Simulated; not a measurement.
# RbSiI3 (model structure): optical spectrum from first principles

What colour and refractive index does RbSiI3 (model structure) have at this level of theory? The cell was made here by substitution or stacking, whether or not such a phase is known. It was built so: All Cs replaced by Rb and Ge replaced by Si in the R3m structure of CsGeI3.

Main program and level: unnamed code; DFT, PBE, plane-wave PAW, default files, scalar-relativistic, independent-particle optical response without local fields.

### Step 1. The structure

The structure is trigonal, space group R3m (No. 160). Conventional cell: a = 8.040 Å, b = 8.040 Å, c = 10.206 Å, α = 90.00°, β = 90.00°, γ = 120.00°. Nearest to I lie 2 Si at 2.65 to 3.13 Å and 4 Rb at 4.02 to 4.15 Å. Rb has 12 I at 4.02 to 4.15 Å nearest. Nearest to Si lie 3 I at 2.65 Å. All Cs replaced by Rb and Ge replaced by Si in the R3m structure of CsGeI3. Farther neighbours and most contacts between anions are not listed.

### Step 2. Relaxation

The structure was built or cut out here, so it is relaxed before any spectrum is computed.

This step: DFT, PBE, plane-wave PAW, default files, scalar-relativistic, relaxation.

File input.yaml:

```yaml
crystal:
  lattice:
    - [4.02017648, 2.32104997, 3.40210958]
    - [-4.02017648, 2.32104997, 3.40210958]
    - [0.0, -4.64209994, 3.40210958]
  atoms:
    - { symbol: I, position: [0.99874, 0.50693, 0.50693] }
    - { symbol: I, position: [0.50693, 0.50693, 0.99874] }
    - { symbol: I, position: [0.50693, 0.99874, 0.50693] }
    - { symbol: Rb, position: [0.01, 0.01, 0.01] }
    - { symbol: Si, position: [0.53943, 0.53943, 0.53943] }
kpoints:
  mp_grid: { grid: [4, 4, 4] }
scf:
  occupations: { method: fermi_dirac, width: 0.05 }
hamiltonian:
  xc: pbe
  pseudopotentials: { kind: paw }
output:
  forces: true
  stress: true
relax:
  f_tol: 0.02
  max_steps: 50
  cell: {}
```

On the command line:

```sh
$ dft run input.yaml --threads 2 --pin off --max-ram 5120MiB --backend cpu --events-out ev --progress --plain --runs-dir out
```

Numbers of over 12 decimals in the logs are rounded to 6 here.

Output:

```text
Engine: dft, aarch64-unknown-linux-gnu
Pseudopotentials: kind: paw
Pseudopotential: I, paw, valence charge 17, recommended cutoff 420 eV (normal), I.paw
Pseudopotential: Rb, paw, valence charge 9, recommended cutoff 420 eV (normal), Rb.paw
Pseudopotential: Si, paw, valence charge 4, recommended cutoff 420 eV (normal), Si.paw
Functional definition: PBE
  parameter kappa = 0.804
  parameter beta = 0.066725
  exchange = pbe_x(kappa = kappa, mu = beta*pi^2/3)
  correlation = pbe_c(beta = beta)
Crystal: 5 atoms, lattice volume = 190.471 Å³
Basis set: ecut = 420 eV, 3785 PW (Γ), exchange–correlation on 80×80×80 points (8 copies of the dense FFT grid, shifted against one another)
Bands: 39, of which v1, the nominal top of the filled ones, is band 32 counted from 1 (31 counted from 0)
Symmetry: 6 space group operations
Space group: R3m (ITA 160), of the structure as read, at distance tolerance 5.8e-5 Å
k-points: 13 of 64 (time reversal used)
Non-local potential: I, projectors of the file, l = 0: 2, l = 1: 2, l = 2: 2, l = 3: 2
Non-local potential: Rb, projectors of the file, l = 0: 3, l = 1: 2, l = 2: 2
Non-local potential: Si, projectors of the file, l = 0: 2, l = 1: 2, l = 2: 2
PAW form: soft (Blöchl's): semilocal exchange-correlation on the pseudo side does not see the compensation charge
PAW one-centre angular grid: I, 590 points (default); XC on 64 Gauss nodes
PAW one-centre angular grid: Rb, 110 points (default); XC on 64 Gauss nodes
PAW one-centre angular grid: Si, 110 points (default); XC on 64 Gauss nodes
Initial density: superposition of atomic densities (neutral atoms: chi_scale 0, normalization atom), corrected by the library's trained network
Initial wavefunctions: pseudopotential atomic-orbital guess
Functional: x = pbe(κ = 0.804, μ = 0.219515), c = pbe(β = 0.066725)
SCF iter   1: F=—  HF=-26445.043987 eV  |F-HF|=—  |Δ(HF+E_count)|=         —  Δρ=1.84e-3  dr2=1.05e-2  ethr=1.77e-3  ⟨swp⟩=9.7  Hψ=2560  notcnv=0  defer=4
preconditioner: auto → Resta (q_TF=auto, 2.275 Å⁻¹)  ε∞=3.1  [insulator: Δε(μ)=0.285 eV  Ē_g=10.453 eV  σ=0.050 eV  W_gap=0.88  n_scr=32 (ndim 8)  ℏωp=15.2 eV  f_vac=0.067  D(μ)=0.10/eV (n_scr^D=0)  ε∞_Penn≈3.1]
SCF iter   2: F=—  HF=-26445.043041 eV  |F-HF|=—  |Δ(HF+E_count)|=   9.46e-4  Δρ=8.82e-4  dr2=1.29e-3  ethr=1.64e-5  ⟨swp⟩=2.2  Hψ=1067  notcnv=0  defer=16
SCF iter   3: F=—  HF=-26445.043166 eV  |F-HF|=—  |Δ(HF+E_count)|=   1.25e-4  Δρ=3.73e-4  dr2=2.40e-4  ethr=2.01e-6  ⟨swp⟩=2.6  Hψ=919  notcnv=0  defer=16
SCF iter   4: F=—  HF=-26445.043284 eV  |F-HF|=—  |Δ(HF+E_count)|=   1.18e-4  Δρ=7.35e-5  dr2=1.07e-5  ethr=3.75e-7  ⟨swp⟩=2.0  Hψ=615  notcnv=0  defer=16
SCF iter   5: F=—  HF=-26445.043288 eV  |F-HF|=—  |Δ(HF+E_count)|=   3.50e-6  Δρ=1.38e-5  dr2=4.33e-7  ethr=1.67e-8  ⟨swp⟩=3.0  Hψ=945  notcnv=0  defer=16
SCF iter   6: F=-26445.043288 eV  HF=-26445.043288 eV  |F-HF|=7.02e-9  |Δ(HF+E_count)|=   6.25e-7  Δρ=4.06e-6  dr2=4.38e-8  ethr=1.56e-10  ⟨swp⟩=5.0  Hψ=2014  notcnv=0
SCF 1 converged in 6 iterations: F = -26445.043288 eV  dr2 = 4.38e-8
  greatest PAW one-centre occupation: 0.999 electrons in one spin orbital (limit 2), on the I atom at site 2 (counted from 0), in its partial waves of l = 2
relax step   1: F+E_penalty+E_count = -26445.04328816 eV  Δ(F+E_penalty+E_count) = +0.000e0 eV  max|allowed force component| = 8.288e-2 eV/Å  Δτ_max = 0.0000 Å  P = +1.958 GPa  Ω = 190.471 Å³  (6 SCF iters, dr2 threshold 1.00e-7 eV, accepted)
Crystal: 5 atoms, lattice volume = 201.772 Å³
Basis set: ecut = 420 eV, 3935 PW (Γ), exchange–correlation on 80×80×80 points (8 copies of the dense FFT grid, shifted against one another)
Initial density: handed on by an earlier stage of this run
Initial wavefunctions: those handed on with the density
iter 1 solved again at ethr=1.90e-5 eV; its pass at ethr=3.10e-3 eV (dr2=1.21e-2 eV) is discarded
SCF iter   1: F=—  HF=-26445.142998 eV  |F-HF|=—  |Δ(HF+E_count)|=         —  Δρ=1.65e-3  dr2=1.30e-2  ethr=1.90e-5  ⟨swp⟩=2.2  Hψ=3017  notcnv=0
preconditioner: auto → Resta (q_TF=auto, 2.253 Å⁻¹)  ε∞=3.1  [insulator: Δε(μ)=0.163 eV  Ē_g=10.305 eV  σ=0.050 eV  W_gap=0.67  n_scr=32 (ndim 8)  ℏωp=14.8 eV  f_vac=0.087  D(μ)=0.18/eV (n_scr^D=0)  ε∞_Penn≈3.1]
SCF iter   2: F=—  HF=-26445.139150 eV  |F-HF|=—  |Δ(HF+E_count)|=   3.85e-3  Δρ=7.91e-4  dr2=3.26e-3  ethr=1.90e-5  ⟨swp⟩=2.3  Hψ=626  notcnv=0
SCF iter   3: F=—  HF=-26445.137930 eV  |F-HF|=—  |Δ(HF+E_count)|=   1.22e-3  Δρ=2.65e-4  dr2=3.25e-4  ethr=5.09e-6  ⟨swp⟩=2.4  Hψ=723  notcnv=0
SCF iter   4: F=—  HF=-26445.137844 eV  |F-HF|=—  |Δ(HF+E_count)|=   8.65e-5  Δρ=8.68e-5  dr2=2.38e-5  ethr=5.07e-7  ⟨swp⟩=2.2  Hψ=752  notcnv=0
SCF iter   5: F=—  HF=-26445.137842 eV  |F-HF|=—  |Δ(HF+E_count)|=   2.31e-6  Δρ=2.05e-5  dr2=8.15e-7  ethr=3.72e-8  ⟨swp⟩=2.0  Hψ=924  notcnv=0
SCF iter   6: F=-26445.137843 eV  HF=-26445.137843 eV  |F-HF|=7.46e-8  |Δ(HF+E_count)|=   1.12e-6  Δρ=5.05e-6  dr2=5.93e-8  ethr=7.81e-10  ⟨swp⟩=4.5  Hψ=1683  notcnv=0
SCF 2 converged in 6 iterations: F = -26445.137843 eV  dr2 = 5.93e-8
relax step   2: F+E_penalty+E_count = -26445.13784289 eV  Δ(F+E_penalty+E_count) = -9.455e-2 eV  max|allowed force component| = 8.977e-2 eV/Å  Δτ_max = 0.0259 Å  P = +0.794 GPa  Ω = 201.772 Å³  energy of the carried Pulay correction = -8.414e-4 eV  (6 SCF iters, dr2 threshold 5.00e-7 eV, accepted)
Crystal: 5 atoms, lattice volume = 214.358 Å³
Basis set: ecut = 420 eV, 4151 PW (Γ), exchange–correlation on 80×80×80 points (8 copies of the dense FFT grid, shifted against one another)
iter 1 solved again at ethr=1.96e-5 eV; its pass at ethr=3.10e-3 eV (dr2=1.26e-2 eV) is discarded
SCF iter   1: F=—  HF=-26445.185372 eV  |F-HF|=—  |Δ(HF+E_count)|=         —  Δρ=2.37e-3  dr2=1.35e-2  ethr=1.96e-5  ⟨swp⟩=2.5  Hψ=3025  notcnv=0
preconditioner: auto → Resta (q_TF=auto, 2.230 Å⁻¹)  ε∞=3.0  [insulator: Δε(μ)=0.522 eV  Ē_g=10.206 eV  σ=0.050 eV  W_gap=0.99  n_scr=32 (ndim 8)  ℏωp=14.3 eV  f_vac=0.119  D(μ)=0.01/eV (n_scr^D=0)  ε∞_Penn≈3.0]
SCF iter   2: F=—  HF=-26445.181541 eV  |F-HF|=—  |Δ(HF+E_count)|=   3.83e-3  Δρ=1.18e-3  dr2=4.30e-3  ethr=1.96e-5  ⟨swp⟩=1.8  Hψ=646  notcnv=0
SCF iter   3: F=—  HF=-26445.179804 eV  |F-HF|=—  |Δ(HF+E_count)|=   1.74e-3  Δρ=2.34e-4  dr2=2.47e-4  ethr=6.72e-6  ⟨swp⟩=2.8  Hψ=781  notcnv=0
SCF iter   4: F=—  HF=-26445.179817 eV  |F-HF|=—  |Δ(HF+E_count)|=   1.34e-5  Δρ=7.87e-5  dr2=2.44e-5  ethr=3.86e-7  ⟨swp⟩=2.1  Hψ=701  notcnv=0
SCF iter   5: F=—  HF=-26445.179818 eV  |F-HF|=—  |Δ(HF+E_count)|=   3.56e-7  Δρ=1.98e-5  dr2=1.26e-6  ethr=3.81e-8  ⟨swp⟩=2.6  Hψ=937  notcnv=0
SCF iter   6: F=-26445.179818 eV  HF=-26445.179818 eV  |F-HF|=1.39e-8  |Δ(HF+E_count)|=   4.88e-7  Δρ=7.20e-6  dr2=9.86e-8  ethr=7.81e-10  ⟨swp⟩=5.0  Hψ=1875  notcnv=0
SCF 3 converged in 6 iterations: F = -26445.179818 eV  dr2 = 9.86e-8
  greatest PAW one-centre occupation: 0.999 electrons in one spin orbital (limit 2), on the I atom at site 0 (counted from 0), in its partial waves of l = 2
relax step   3: F+E_penalty+E_count = -26445.17981807 eV  Δ(F+E_penalty+E_count) = -4.198e-2 eV  max|allowed force component| = 7.755e-2 eV/Å  Δτ_max = 0.0480 Å  P = +0.178 GPa  Ω = 214.358 Å³  energy of the carried Pulay correction = -1.724e-3 eV  (6 SCF iters, dr2 threshold 5.00e-7 eV, accepted)
[... from here on, the SCF cycles and remarks between the steps are left out ...]
relax step   4: F+E_penalty+E_count = -26445.18510288 eV  Δ(F+E_penalty+E_count) = -5.285e-3 eV  max|allowed force component| = 1.128e-2 eV/Å  Δτ_max = 0.0315 Å  P = -0.000 GPa  Ω = 218.890 Å³  energy of the carried Pulay correction = -2.028e-3 eV  (5 SCF iters, dr2 threshold 3.76e-7 eV, accepted)
relax step   5: F+E_penalty+E_count = -26445.18671957 eV  Δ(F+E_penalty+E_count) = -1.617e-3 eV  max|allowed force component| = 1.032e-2 eV/Å  Δτ_max = 0.0064 Å  P = -0.014 GPa  Ω = 220.157 Å³  energy of the carried Pulay correction = -2.112e-3 eV  (5 SCF iters, dr2 threshold 5.01e-8 eV, accepted)
relax step   6: F+E_penalty+E_count = -26445.18764247 eV  Δ(F+E_penalty+E_count) = -9.229e-4 eV  max|allowed force component| = 1.451e-2 eV/Å  Δτ_max = 0.0133 Å  P = -0.022 GPa  Ω = 220.609 Å³  energy of the carried Pulay correction = -2.142e-3 eV  (6 SCF iters, dr2 threshold 7.69e-9 eV, accepted)
relax step   7: F+E_penalty+E_count = -26445.18825649 eV  Δ(F+E_penalty+E_count) = -6.140e-4 eV  max|allowed force component| = 1.899e-2 eV/Å  Δτ_max = 0.0274 Å  P = -0.005 GPa  Ω = 220.468 Å³  energy of the carried Pulay correction = -2.132e-3 eV  (9 SCF iters, accepted)
relax step   8: F+E_penalty+E_count = -26445.19339110 eV  Δ(F+E_penalty+E_count) = -5.135e-3 eV  max|allowed force component| = 3.359e-2 eV/Å  Δτ_max = 0.1904 Å  P = +0.087 GPa  Ω = 219.949 Å³  energy of the carried Pulay correction = -2.098e-3 eV  (10 SCF iters, accepted)
relax step   9: F+E_penalty+E_count = -26445.19512741 eV  Δ(F+E_penalty+E_count) = -1.736e-3 eV  max|allowed force component| = 4.550e-2 eV/Å  Δτ_max = 0.1930 Å  P = +0.208 GPa  Ω = 220.621 Å³  energy of the carried Pulay correction = -2.142e-3 eV  (7 SCF iters, dr2 threshold 7.05e-8 eV, accepted)
relax step  10: F+E_penalty+E_count = -26445.19953249 eV  Δ(F+E_penalty+E_count) = -4.405e-3 eV  max|allowed force component| = 1.056e-2 eV/Å  Δτ_max = 0.0210 Å  P = +0.028 GPa  Ω = 223.669 Å³  energy of the carried Pulay correction = -2.342e-3 eV  (6 SCF iters, dr2 threshold 1.67e-7 eV, accepted)
relax step  11: F+E_penalty+E_count = -26445.19981363 eV  Δ(F+E_penalty+E_count) = -2.811e-4 eV  max|allowed force component| = 6.432e-3 eV/Å  Δτ_max = 0.0144 Å  P = +0.012 GPa  Ω = 224.730 Å³  energy of the carried Pulay correction = -2.411e-3 eV  (8 SCF iters, accepted)
relax step  12: F+E_penalty+E_count = -26445.20418028 eV  Δ(F+E_penalty+E_count) = -4.367e-3 eV  max|allowed force component| = 5.767e-3 eV/Å  Δτ_max = 0.0000 Å  P = +0.042 GPa  Ω = 224.730 Å³  stress off target by 8.53e-2 GPa  SCF on the basis re-selected at this cell (its energy is not comparable with the rows above)  (9 SCF iters)
relax step  13: F+E_penalty+E_count = -26445.20461528 eV  Δ(F+E_penalty+E_count) = -4.350e-4 eV  max|allowed force component| = 2.161e-3 eV/Å  Δτ_max = 0.0161 Å  P = +0.021 GPa  Ω = 225.899 Å³  energy of the carried Pulay correction = -7.525e-5 eV  (6 SCF iters, dr2 threshold 1.82e-8 eV, accepted)
iter 1 solved again at ethr=4.76e-7 eV; its pass at ethr=3.10e-3 eV (dr2=3.05e-4 eV) is discarded
SCF iter   1: F=—  HF=-26445.198089 eV  |F-HF|=—  |Δ(HF+E_count)|=         —  Δρ=2.05e-4  dr2=2.34e-6  ethr=4.76e-7  ⟨swp⟩=3.2  Hψ=3913  notcnv=0
preconditioner: auto → Resta (q_TF=auto, 2.211 Å⁻¹)  ε∞=2.9  [insulator: Δε(μ)=0.736 eV  Ē_g=10.137 eV  σ=0.050 eV  W_gap=1.00  n_scr=32 (ndim 8)  ℏωp=14.0 eV  f_vac=0.148  D(μ)=0.00/eV (n_scr^D=0)  ε∞_Penn≈2.9]
SCF iter   2: F=—  HF=-26445.202840 eV  |F-HF|=—  |Δ(HF+E_count)|=   4.75e-3  Δρ=1.03e-4  dr2=5.08e-7  ethr=3.66e-9  ⟨swp⟩=2.2  Hψ=732  notcnv=0
SCF iter   3: F=—  HF=-26445.204667 eV  |F-HF|=—  |Δ(HF+E_count)|=   1.83e-3  Δρ=1.33e-5  dr2=2.45e-8  ethr=7.93e-10  ⟨swp⟩=2.0  Hψ=729  notcnv=0
SCF iter   4: F=—  HF=-26445.204699 eV  |F-HF|=—  |Δ(HF+E_count)|=   3.22e-5  Δρ=9.84e-7  dr2=2.48e-9  ethr=3.82e-11  ⟨swp⟩=2.1  Hψ=730  notcnv=0
SCF iter   5: F=—  HF=-26445.204699 eV  |F-HF|=—  |Δ(HF+E_count)|=   1.03e-7  Δρ=2.17e-7  dr2=2.92e-10  ethr=3.87e-12  ⟨swp⟩=2.1  Hψ=746  notcnv=0
SCF iter   6: F=-26445.204699 eV  HF=-26445.204699 eV  |F-HF|=5.82e-11  |Δ(HF+E_count)|=  6.33e-10  Δρ=6.82e-8  dr2=2.09e-11  ethr=1.00e-12  ⟨swp⟩=5.2  Hψ=1924  notcnv=0
SCF 14 converged in 6 iterations: F = -26445.204699 eV  dr2 = 2.09e-11
relax step  14: F+E_penalty+E_count = -26445.20469884 eV  Δ(F+E_penalty+E_count) = -8.356e-5 eV  max|allowed force component| = 2.165e-3 eV/Å  Δτ_max = 0.0000 Å  P = +0.021 GPa  Ω = 225.899 Å³  stress off target by 3.72e-2 GPa  SCF on the basis re-selected at this cell (its energy is not comparable with the rows above)  (6 SCF iters)
basis re-selected at this cell: Δ(F+E_penalty+E_count) = -8.356e-5 eV, ΔP = -0.000 GPa vs the last step (what re-selecting the basis moved, of the pressure what is left beyond the Pulay correction that the steps carried, after the strain that the cell walked since its last selection, with what the two solves' SCF thresholds leave and, on support functions, any second-order correction that the steps lacked; it is no m [...]
SCF converged after 6 iterations
Free energy (F): -26445.204699 eV
Harris-Foulkes:  -26445.204699 eV  (|F-HF|=5.82e-11)
Internal energy: -26445.204682 eV  (E = F + TS)
E sigma→0 (E₀):  -26445.204690 eV
Entropy (-TS):   -0.000017 eV (-0.003 meV/atom)
Fermi energy:    4.711788 eV
--- Per-component energies (eV) ---
  E_band       = -1340.165511
  E_kinetic    = 794.049598
  E_local      = -7595.095205  (includes V_loc(G=0)·N_el)
  E_nonlocal   = -73.001566
  E_hartree    = 3694.334274
  E_xc         = -568.233259
  E_vxc        = -566.789792  (∫ρ·V_xc dr)
  E_paw        = -17578.347336  (= ΣΔE_a)
  E_vpaw       = -1287.997189  (= ΣTr[D̂ρ^β])
  E_aug_tail   = -0.000020  (compensation charges beyond the density's cutoff)
  E_ewald      = -5118.911167
  E_smearing   = -0.000017  (= −TS)
  E_closure    = 0.000000  (closes the sum)
  Σ components = -26445.204699   (vs F -26445.204699, Δ=0.00e0)
--- Forces (eV/Å), atoms counted from 1 ---
  atom   1  I      0.00046900     0.00027078     0.00022367
  atom   2  I     -0.00000000    -0.00054155     0.00022367
  atom   3  I     -0.00046900     0.00027078     0.00022367
  atom   4  Rb     0.00000000    -0.00000000    -0.00216492
  atom   5  Si     0.00000000    -0.00000000     0.00149559
  max |Σ_I F_I| component: 1.68e-6 eV/Å
--- Stress (GPa, compression-positive) ---
        0.012217      -0.000000       0.000000
       -0.000000       0.012217       0.000000
        0.000000       0.000000       0.037248
  P = ⅓ Tr σ = 0.0206 GPa (0.206 kbar)
--- Relaxed structure (12 steps of the walk, 12 accepted, 2 SCFs on fresh bases) ---
  F+E_penalty+E_count = -26445.20469884 eV   max|allowed force component| = 2.165e-3 eV/Å   (the final SCF, on the basis selected at the relaxed cell)
  cell:  # Å, volume = 225.8990 Å³
    - [4.136479, 2.388197, 3.811202]
    - [-4.136479, 2.388197, 3.811202]
    - [6.506208365258872e-17, -4.776395, 3.811202]
  atoms:
    - { symbol: I, position: [0.979693, 0.493719, 0.493719] }
    - { symbol: I, position: [0.493719, 0.493719, 0.979693] }
    - { symbol: I, position: [0.493719, 0.979693, 0.493719] }
    - { symbol: Rb, position: [0.054386, 0.054386, 0.054386] }
    - { symbol: Si, position: [0.540514, 0.540514, 0.540514] }
```

It took 60 s on 2 threads of Arm Neoverse V1, shared host; peak memory 0.48 GiB.

Step by step:

```tsv
step	energy less that of the first step (eV)	largest force component (eV/Å)	pressure (GPa)	volume (Å³)
1	0.0000	0.0829	1.96	190.47
2	-0.0946	0.0898	0.79	201.77
3	-0.1365	0.0775	0.18	214.36
4	-0.1418	0.0113	0.00	218.89
5	-0.1434	0.0103	-0.01	220.16
6	-0.1444	0.0145	-0.02	220.61
7	-0.1450	0.0190	0.00	220.47
8	-0.1501	0.0336	0.09	219.95
9	-0.1518	0.0455	0.21	220.62
10	-0.1562	0.0106	0.03	223.67
11	-0.1565	0.0064	0.01	224.73
12*	-0.1609	0.0058	0.04	224.73
13	-0.1613	0.0022	0.02	225.90
14*	-0.1614	0.0022	0.02	225.90
```

Relaxation steps marked * repeat the geometry before them on a plane-wave basis chosen anew for their cell, so energy and pressure can jump there.

Forces are held to the 6 operations that the run works with; a distortion that breaks them can't arise in this run.

```tsv
cell as run	before	after	change
a (Å)	5.755	6.111	+6.2 %
b (Å)	5.755	6.111	+6.2 %
c (Å)	5.755	6.111	+6.2 %
α (°)	88.62	85.21	-3.8 %
β (°)	88.62	85.21	-3.8 %
γ (°)	88.62	85.21	-3.8 %
volume (Å³/atom)	38.09	45.18	+18.6 %
```

The atoms that moved most (Å, as changes of fractional coordinates times the final cell):

```tsv
atom	dx	dy	dz	length
Rb4	0.000	0.000	0.507	0.507
I1	-0.024	-0.014	-0.173	0.176
I3	0.024	-0.014	-0.173	0.176
I2	0.000	0.028	-0.173	0.176
Si5	0.000	0.000	0.012	0.012
```

The relaxed structure:

```xyz
5
Lattice="4.1365 2.3882 3.8112 -4.1365 2.3882 3.8112 0.0000 -4.7764 3.8112" Properties=species:S:1:pos:R:3 pbc="T T T"
I     2.0102    1.1606    7.4971
I     0.0000   -2.3212    7.4971
I    -2.0102    1.1606    7.4971
Rb    0.0000    0.0000    0.6218
Si    0.0000    0.0000    6.1800
```

The relaxation ends with a largest force component of 0.0022 eV/Å and a pressure of 0.02 GPa.

[end of part 1 of 3]

[Logs are printed without paths, hosts, clocks, repeated set-up lines and the standing remarks that a program may print on its own settings, such as how far it seeks lower states.]

[Hosts, paths, dates, database ids (printed as entryN), source tags and the programs' standing remarks are cut or masked in the printed files.]
